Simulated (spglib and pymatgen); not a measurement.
**YbNi$_{2}$ structure problem**

An unreduced description of a crystal follows.

```
CELL_PARAMETERS angstrom
     -2.67951     1.36932     3.91774
      2.20907     0.80147     4.34524
      5.26808     4.02961     2.19465
ATOMIC_POSITIONS crystal
  Ni 0.70988 0.39626 0.77419
  Ni 0.20988 0.89626 0.27419
  Ni 0.20988 0.39626 0.27419
  Ni 0.70988 0.89626 0.27419
  Yb 0.95988 0.89626 0.64919
  Yb 0.45988 0.89626 0.89919
```

### Question
Find the space group, the conventional cell and the occupied Wyckoff positions.

### Answer
Cubic, point group m-3m, Pearson symbol cF24, cubic Laves (MgCu2 type) structure; the primitive cell holds 6 atoms. Sites, in one of the equivalent choices of origin:

Space group Fd-3m, origin choice 1 (No. 227); a = b = c = 6.9862 Å, α = β = γ = 90.00°

| atom | site | symmetry | x | y | z |
|---|---|---|---|---|---|
| Yb | 8a | -43m | 0.0000 | 0.0000 | 0.0000 |
| Ni | 16d | .-3m | 0.6250 | 0.6250 | 0.6250 |

Structure: Materials Project mp-1980, relaxed with DFT. Worked out with spglib and pymatgen to 0.01 Å.
